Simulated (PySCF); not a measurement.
Gas-phase reaction: SiO + SiF3 + FO = 2 SiOF2

Method: PySCF energies plus ideal-gas RRHO corrections (1 bar). † marks an energy on the PBE0/def2-TZVP geometry and frequencies. Open shells (unrestricted): SiF3 (multiplicity 2), FO (multiplicity 2); the rest are closed-shell singlets. Spin-orbit splitting is ignored; it lowers the true energy and changes the entropy of FO. SiOF2: computed as isolated molecules; such fragments, hydroxides, amides, oligomers or adducts are transient or little studied in the gas.

r2SCAN/def2-TZVP† gives ΔH°(298 K) = -794 kJ.

Question: What do PBE0/def2-QZVP†, HF/def2-TZVP†, BLYP/def2-TZVP† give?

Answer: PBE0/def2-QZVP†: -780 kJ; HF/def2-TZVP†: -696 kJ; BLYP/def2-TZVP†: -748 kJ. For scale, ΔH°(298 K) is -794 kJ at this level, -799 kJ at ωB97M-V/def2-TZVP†, and runs from -1114 to -655 kJ over the 20 levels computed.
